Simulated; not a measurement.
Input for the program: R-B97M-V/def2-TZVPP on C2H4O2 (SMILES COC=O).

Input for the program:
```yaml
crystal:
  periodic: [false, false, false]
  atoms:
    - {symbol: C, position_ang: [-1.03613314, -0.03655094, 0.05288771]}
    - {symbol: O, position_ang: [0.18980741, -0.75929080, -0.16681009]}
    - {symbol: C, position_ang: [1.31232191, -0.03696816, -0.08407469]}
    - {symbol: O, position_ang: [1.37677010, 1.13660500, 0.15283914]}
    - {symbol: H, position_ang: [-1.82983318, -0.77004528, -0.05167249]}
    - {symbol: H, position_ang: [-1.14445146, 0.75678437, -0.68539120]}
    - {symbol: H, position_ang: [-1.04357821, 0.40012810, 1.05060680]}
    - {symbol: H, position_ang: [2.17509657, -0.69066229, -0.26838517]}
basis:
  gaussian:
    orbitals: def2-TZVPP
hamiltonian:
  xc: {name: B97M-V}
scf: {lower_state_search: off}
```

Q: What total energy does the run end on?

A: -229.1150 hartree.

Q: How many basis functions does it have, and what does it roughly cost on one machine?

A: 180 functions; very roughly 6 core-seconds.
